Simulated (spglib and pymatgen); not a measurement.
**TlSnI₃ in Cmcm**

```cif
data_I12Sn4Tl4
_chemical_formula_sum 'Tl4 Sn4 I12'
_space_group_name_H-M_alt 'Cmcm'
_space_group_IT_number 63
_space_group_name_Hall '-C 2c 2'
_cell_length_a 4.61032
_cell_length_b 15.09173
_cell_length_c 11.79080
_cell_angle_alpha 90.000
_cell_angle_beta 90.000
_cell_angle_gamma 90.000
loop_
_atom_site_label
_atom_site_type_symbol
_atom_site_symmetry_multiplicity
_atom_site_Wyckoff_symbol
_atom_site_fract_x
_atom_site_fract_y
_atom_site_fract_z
_atom_site_occupancy
Tl1 Tl 4 c 0.00000 0.24844 0.25000 1
Sn1 Sn 4 a 0.00000 0.00000 0.00000 1
I1 I 8 f 0.00000 0.63959 0.05708 1
I2 I 4 c 0.00000 0.07784 0.75000 1
```

Question: Do the factor-group analysis of the Γ-point phonons.

Answer: Point group mmm, 10 atoms in the primitive cell, 30 modes. Γ = 4Ag + 3B1g + B2g + 4B3g + 2Au + 6B1u + 6B2u + 4B3u. Acoustic: B1u + B2u + B3u. IR active: 5B1u + 5B2u + 3B3u. Raman active: 4Ag + 3B1g + B2g + 4B3g. Silent: 2Au. (Labels as in phonopy's character tables, standard setting.)

Structure: Materials Project mp-1205533, relaxed with DFT. By spglib and pymatgen, symprec 0.01 Å.
